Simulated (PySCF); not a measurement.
Gas-phase reaction: ZnH2 + 2 F + N = ZnF2 + NH2

Energies from PySCF, thermal terms from the rigid-rotor harmonic-oscillator model, ideal gas at 1 bar. † marks an energy on the PBE0/def2-TZVP geometry and frequencies. Open shells (unrestricted): F (multiplicity 2), N (multiplicity 4), NH2 (multiplicity 2); the rest are closed-shell singlets. Spin-orbit splitting is ignored; it lowers the true energy and changes the entropy of F. B3LYP is the form with VWN-RPA correlation. Zn: all electrons, no relativistic terms. ZnH2: computed as isolated molecules; such fragments, hydroxides, amides, oligomers or adducts are transient or little studied in the gas.

HF/def2-TZVP† gives ΔH°(298 K) = -657 kJ.

What do ωB97X-V/def2-TZVP†, B3LYP/def2-TZVP†, BLYP/def2-TZVP† give?

ωB97X-V/def2-TZVP†: -1090 kJ; B3LYP/def2-TZVP†: -1082 kJ; BLYP/def2-TZVP†: -1119 kJ. For scale, ΔH°(298 K) is -657 kJ at this level, -1080 kJ at ωB97M-V/def2-TZVP†, and runs from -1306 to -657 kJ over the 19 levels computed.
